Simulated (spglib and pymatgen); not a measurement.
RbZn$_{13}$: a form to analyse

The cell below is in an arbitrary setting: basis, origin, orientation and order of atoms are not standard.

```yaml
crystal:
  lattice:
    - [6.11685, 12.23370, 6.11685]
    - [6.11685, 6.11685, 12.23370]
    - [6.11685, 6.11685, 0.00000]
  atoms:
    - { symbol: Rb, position: [0.24979, 0.00323, 0.68760] }
    - { symbol: Rb, position: [0.24979, 0.50323, 0.18760] }
    - { symbol: Zn, position: [0.12683, 0.31471, 0.35886] }
    - { symbol: Zn, position: [0.12683, 0.81471, 0.26226] }
    - { symbol: Zn, position: [0.89001, 0.81471, 0.09568] }
    - { symbol: Zn, position: [0.65319, 0.05153, 0.97272] }
    - { symbol: Zn, position: [0.48661, 0.95493, 0.76226] }
    - { symbol: Zn, position: [0.48661, 0.45493, 0.49908] }
    - { symbol: Zn, position: [0.48661, 0.31471, 0.40248] }
    - { symbol: Zn, position: [0.65319, 0.55153, 0.59568] }
    - { symbol: Zn, position: [0.37275, 0.69175, 0.61294] }
    - { symbol: Zn, position: [0.60957, 0.45493, 0.01634] }
    - { symbol: Zn, position: [0.89001, 0.55153, 0.99908] }
    - { symbol: Zn, position: [0.84639, 0.45493, 0.90248] }
    - { symbol: Zn, position: [0.37275, 0.19175, 0.51634] }
    - { symbol: Zn, position: [0.01297, 0.55153, 0.11294] }
    - { symbol: Zn, position: [0.60957, 0.95493, 0.87612] }
    - { symbol: Zn, position: [0.84639, 0.95493, 0.27952] }
    - { symbol: Zn, position: [0.60957, 0.19175, 0.63930] }
    - { symbol: Zn, position: [0.89001, 0.05153, 0.85886] }
    - { symbol: Zn, position: [0.24979, 0.25323, 0.93760] }
    - { symbol: Zn, position: [0.01297, 0.05153, 0.37612] }
    - { symbol: Zn, position: [0.24979, 0.75323, 0.43760] }
    - { symbol: Zn, position: [0.89001, 0.31471, 0.23590] }
    - { symbol: Zn, position: [0.01297, 0.69175, 0.73590] }
    - { symbol: Zn, position: [0.48661, 0.81471, 0.13930] }
    - { symbol: Zn, position: [0.01297, 0.19175, 0.47272] }
    - { symbol: Zn, position: [0.60957, 0.69175, 0.77952] }
```

Task: Find the space group, the conventional cell and the occupied Wyckoff positions.

Result: Cubic, point group m-3m, Pearson symbol cF112; the primitive cell holds 28 atoms. Sites, in one of the equivalent choices of origin:

Space group Fm-3c (No. 226); a = 12.2337 Å, b = 12.2337 Å, c = 12.2337 Å, α = 90.00°, β = 90.00°, γ = 90.00°

```csv
atom,site,symmetry,x,y,z
Rb,8a,432,0.2500,0.2500,0.2500
Zn,8b,m-3.,0.0000,0.0000,0.0000
Zn,96i,m..,0.0000,0.1799,0.1184
```

Coordinates from mp-2504 of the Materials Project (computed, not measured). Analysis: spglib and pymatgen, 0.01 Å.
